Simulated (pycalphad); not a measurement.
Computed with pycalphad from the COST 507 light-alloy database (1999), at 1 atm. These are 1990s assessments: newer ones move some temperatures and phases. Diffusion is slow at the low end, where real alloys seldom reach equilibrium.

Task: How does the equilibrium phase assembly of Al-3.64Li-10.84Mg (at.%) change on cooling from 827 °C to 107 °C?

Result: 
| T (°C) | phases above | phases below |
|---|---|---|
| 606.3 | LIQUID | FCC_A1 + LIQUID |
| 483.5 | FCC_A1 + LIQUID | FCC_A1 |
| 366.1 | FCC_A1 | ALMG_BETA + FCC_A1 |
| 302.9 | ALMG_BETA + FCC_A1 | ALLI + ALMG_BETA + FCC_A1 |
Changes were sought between steps of 40 K, so a narrower field can be missed.

Database names, with the compositions (at.%) that they take in these runs: ALMG_BETA: Al 61 Mg 39; ALLI: Al 52 Li 47. FCC_A1 is fcc.
